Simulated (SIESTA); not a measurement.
A self-consistent single point of the (001) slab of AlCo (cut from a parent of space group no. 221; 6 atoms in the cell) with SIESTA.

Method: GGA PBE, numerical atomic orbitals TZP, PseudoDojo PBE standard norm-conserving potentials (rewritten from UPF to PSML) run with SIESTA 5.4.2.

The change in words: atoms moved at random. Reference geometry:
```yaml
crystal:
  lattice:
    - [2.77485, 0.00000, 0.00000]
    - [0.00000, 2.77485, 0.00000]
    - [0.00000, 0.00000, 23.04850]
  atoms:
    - { symbol: Al, position: [0.00000, 0.00000, 0.40826] }
    - { symbol: Al, position: [0.00000, 0.00000, 0.53058] }
    - { symbol: Al, position: [0.00000, 0.00000, 0.65291] }
    - { symbol: Co, position: [0.50000, 0.50000, 0.34709] }
    - { symbol: Co, position: [0.50000, 0.50000, 0.46942] }
    - { symbol: Co, position: [0.50000, 0.50000, 0.59174] }
```

Reference input (self-consistent single point, DFT, GGA PBE, numerical atomic orbitals TZP, PseudoDojo PBE standard norm-conserving potentials (rewritten from UPF to PSML)): XC.functional = GGA; XC.authors = PBE; potentials = PseudoDojo PBE standard; PAO.BasisSize = TZP; PAO.EnergyShift = 0.01 Ry; MeshCutoff = 300 Ry; kgrid.MonkhorstPack = 12 12 1; OccupationFunction = MP; OccupationMPOrder = 0; ElectronicTemperature = 136 meV; MaxSCFIterations = 150; SCF.Mixer.Method = Pulay. This run's input differs from it in these lines:

```diff
@@ -18,8 +18,8 @@
 %block AtomicCoordinatesAndAtomicSpecies
-     0.000000000    0.000000000    0.408257000  1
-     0.000000000    0.000000000    0.530581000  1
-     0.000000000    0.000000000    0.652906000  1
-     0.500000000    0.500000000    0.347094000  2
-     0.500000000    0.500000000    0.469419000  2
-     0.500000000    0.500000000    0.591743000  2
+    -0.015376000    0.004890000    0.407148000  1
+     0.009055000    0.003472000    0.530724000  1
+     0.005108000   -0.029052000    0.652233000  1
+     0.505402000    0.497437000    0.346339000  2
+     0.500613000    0.499887000    0.471539000  2
+     0.495199000    0.523365000    0.592018000  2
 %endblock AtomicCoordinatesAndAtomicSpecies
```

Log, with long lists cut:

```
        iscf     Eharris(eV)        E_KS(eV)     FreeEng(eV)     dDmax    Ef(eV) dHmax(eV)
   scf:    1   -12465.564272   -12617.225584   -12617.279207  1.801143 -3.042138 59.879284
   scf:    2    -7168.030234   -10940.619923   -10940.643000  1.402007 -3.929466308.491978
   scf:    3   -12857.024368   -12607.363740   -12607.406124  1.241696 -6.095296 68.782209
   scf:    4   -12537.370907   -12642.875741   -12642.937015  0.519836 -5.385018 57.992254
   scf:    5   -12668.111097   -12664.363945   -12664.409768  0.264390 -4.917417 28.904635
   [... 11 lines left out ...]
   scf:   17   -12679.205998   -12679.205959   -12679.267772  0.000396 -4.253241  0.008475
   scf:   18   -12679.205959   -12679.205960   -12679.267774  0.000149 -4.252974  0.002303
   scf:   19   -12679.205969   -12679.205965   -12679.267774  0.000238 -4.253577  0.001750
   scf:   20   -12679.205960   -12679.205962   -12679.267774  0.000027 -4.253592  0.000364
SCF Convergence by DM+H criterion
max |DM_out - DM_in|         :     0.0000273682
max |H_out - H_in|      (eV) :     0.0003639145
SCF cycle converged after 20 iterations

Using DM_out to compute the final energy and forces

siesta: E_KS(eV) =           -12679.2060

siesta: E_KS - E_eggbox =    -12679.2060

siesta: Atomic forces (eV/Ang):
     1    0.424783   -0.136698   -0.554954
     2   -0.299130    0.173734   -0.281730
     3   -0.140708    0.726120    0.562836
     4   -0.252404    0.088831    0.327559
     5   -0.045924    0.116135   -0.522549
     6    0.310563   -0.962550    0.479118
   Tot   -0.002820    0.005573    0.010281
   Max    0.962550
   Res    0.427527    sqrt( Sum f_i^2 / 3N )
   Max    0.962550    constrained

   [... lines left out ...]
siesta: FreeEng =    -12679.267774
   [... lines left out ...]

siesta: Cell volume =        177.469052 Ang**3

siesta: Pressure (static):
siesta:                Solid            Molecule  Units
siesta:           0.00010554          0.00006527  Ry/Bohr**3
siesta:           0.00968988          0.00599275  eV/Ang**3
siesta:          15.52489412          9.60143722  kBar

siesta: Electric dipole (a.u.)  =   -0.000000   -0.000000   -0.011027
siesta: Electric dipole (Debye) =   -0.000000   -0.000000   -0.028028
```

The run converged in 20 iterations. Against the reference run the free energy rises by 13.0 meV/atom and the largest force goes from 0.991 to 1.119 eV/Å.

The starting cell comes from a database of computed structures (which also holds hypothetical and non-ambient phases and stackings), without a prior relaxation at this level. The slab is cut from that crystal, and its faces are unrelaxed. Its lattice was rescaled in the plane by a random factor within 2.5 % of one. For this run, on top of that: atoms moved at random. Spin polarisation is off. Values carry the incompleteness of an atom-centred basis. Forces in this geometry exceed 1 eV/Å.

Cost on one core of a shared machine: roughly 2 min.
